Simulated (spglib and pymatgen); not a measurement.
Space group P6₃/mcm (No. 193); a = b = 8.4375 Å, c = 6.3331 Å, α = β = 90.00°, γ = 120.00°

```
atom  site  symmetry       x       y       z
----  ----  --------  ------  ------  ------
Ho      4d       3.2  0.3333  0.6667  0.0000
Ho      6g       m2m  0.2240  0.2240  0.2500
Si      6g       m2m  0.5930  0.5930  0.2500
C       2b      -3.m  0.0000  0.0000  0.0000
```

In the conventional cell, repeated periodically, the Si atom at (0.5930, 0.5930, 0.2500) of the first cell is replaced by Sc; no atom relaxes.

### Question
What space group results, and how do the sites split?

### Answer
Orthorhombic, point group mm2 (order 4, from 24), Pearson symbol oS36. Geometry alone; nothing is said of energy. Sites in one of the equivalent settings:

Space group Amm2 (No. 38); a = 6.3331 Å, b = 14.6141 Å, c = 8.4375 Å, α = β = γ = 90.00°

```csv
atom,site,symmetry,x,y,z
Ho,8f,1,0.2500,0.3333,0.0000
Ho,2b,mm2,0.5000,0.5000,0.2760
Ho,2a,mm2,0.0000,0.0000,0.2240
Ho,4d,m..,0.0000,0.3880,0.3880
Ho,4e,m..,0.5000,0.1120,0.1120
Si,2b,mm2,0.5000,0.5000,0.9070
Sc,2a,mm2,0.0000,0.0000,0.5930
Si,4d,m..,0.0000,0.2035,0.2035
Si,4e,m..,0.5000,0.2965,0.2965
C,4c,.m.,0.2500,0.0000,0.0000
```

Coordinates from mp-1106179 of the Materials Project (computed, not measured). (spglib and pymatgen; tolerance 0.01 Å.)
